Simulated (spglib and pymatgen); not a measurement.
Y$_{2}$Co$_{7}$B$_{3}$: a form to analyse

The cell below is in an arbitrary setting: basis, origin, orientation and order of atoms are not standard.

```
Y2Co7B3
1.0
    3.31813    -3.77404     0.50540
   -7.16012     4.21078     2.74377
  -14.34622    -3.11329    -4.76899
B Co Y
6 14 4
Direct
  0.60024   0.84502   0.01832
  0.60024   0.27988   0.25012
  0.60024   0.07682   0.78652
  0.60024   0.61322   0.25012
  0.60024   0.74348   0.78652
  0.60024   0.51168   0.01832
  0.60024   0.34502   0.51832
  0.10024   0.52415   0.67252
  0.10024   0.56275   0.13392
  0.10024   0.79395   0.90272
  0.60024   0.56275   0.13392
  0.10024   0.02415   0.67252
  0.10024   0.06275   0.13392
  0.60024   0.33255   0.36412
  0.60024   0.02415   0.67252
  0.10024   0.83255   0.36412
  0.60024   0.01168   0.51832
  0.10024   0.33255   0.36412
  0.10024   0.29395   0.90272
  0.60024   0.79395   0.90272
  0.60024   0.17835   0.01832
  0.60024   0.41735   0.77932
  0.60024   0.67835   0.51832
  0.60024   0.93935   0.25732
```

Question: Find the space group, the conventional cell and the occupied Wyckoff positions.

Answer: Hexagonal, point group 6/mmm, Pearson symbol hP24; the primitive cell holds 24 atoms. Sites, in one of the equivalent choices of origin:

Space group P6/mmm (No. 191); a = 5.0506 Å, b = 5.0506 Å, c = 12.7171 Å, α = 90.00°, β = 90.00°, γ = 120.00°

```tsv
atom	site	symmetry	x	y	z
Y	1a	6/mmm	0.0000	0.0000	0.0000
Y	1b	6/mmm	0.0000	0.0000	0.5000
Y	2e	6mm	0.0000	0.0000	0.2610
Co	2c	-6m2	0.3333	0.6667	0.0000
Co	6i	2mm	0.5000	0.5000	0.1542
Co	6i	2mm	0.5000	0.5000	0.3844
B	2d	-6m2	0.3333	0.6667	0.5000
B	4h	3m.	0.3333	0.6667	0.2682
```

Structure: Materials Project mp-1190692, relaxed with DFT. Analysis: spglib and pymatgen, 0.01 Å.
